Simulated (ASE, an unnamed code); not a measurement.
Si (diamond structure), cell Si64, started from the crystal, target 840 K and zero pressure, same cell contents at two levels. Level A: the machine-learned potential CHGNet 0.3.0 in ASE, 6.0 ps [in the run: it stayed crystalline; mean temperature 842 K (target 840 K)]. Level B: PBE in the unnamed code, 6.0 ps; it ended at a mean pressure of -1.5 GPa and 830 K.

The cell was prepared with CHGNet: settle: 1200 steps of 2.0 fs, 840 K, Langevin with a Berendsen-type barostat every 10 steps; hold: 300 steps, 840 K, NVT (Langevin) at the mean cell. DFT then ran 330 Langevin steps, with the cell rescaled towards the target pressure between stages. The cell wasn't fully relaxed to the target pressure: the run's mean is -1.5 GPa. A crystal that survives a few picoseconds in a small periodic cell needn't be the stable phase at this temperature. On the run's last frame a denser k-mesh moved the forces by 0.041 eV/Å rms, the static pressure by -0.49 GPa and the free energy by -100 meV/atom, which is about how far such values are converged. Warnings of the run: stress scf threshold loose, symmetry auto disabled.

| quantity | level A | level B |
|---|---|---|
| first peak of g(r) | 2.37 Å, height 3.8 | 2.39 Å, height 4.6 |
| first minimum of g(r) | near 3.1 Å (within a stretch where g is nil) | near 3.1 Å (within a stretch where g is nil) |
| coordination of Si (to each level's first minimum) | 4.00 (4-fold 100 %) | 4.00 (4-fold 100 %) |
| Si-Si-Si angle | mean 109°, spread 7°, most frequent near 110° | mean 109°, spread 5°, most frequent near 110° |
| state | no diffusion is seen within 6.0 ps, and the crystal keeps its order | no diffusion is seen within 6.0 ps, and the crystal keeps its order |
| mean vibrational (phonon) frequency | 7.4 THz | 9.8 THz |
| list of vibrational (phonon) peaks (above a quarter of the tallest; of peaks within two resolution widths the taller alone) | 2.9, 4.2, 9.9 THz (resolution 0.5 THz) | 3.8, 5.9, 7.9, 9.7, 10.7, 13.0 THz (resolution 0.5 THz) |

Level A scored on frames of level B's trajectory:
```json
{
  "rms force component in DFT": "0.94 eV/Å",
  "rms force difference, CHGNet less DFT": "0.440 eV/Å",
  "relative_force_difference": "47 %",
  "slope of CHGNet against DFT forces": "0.55",
  "rms_difference_of_relative_energies": "3.0 meV/atom",
  "spread of DFT energies over the frames": "7.6 meV/atom",
  "static pressure, CHGNet less DFT": "+0.99 GPa"
}
```
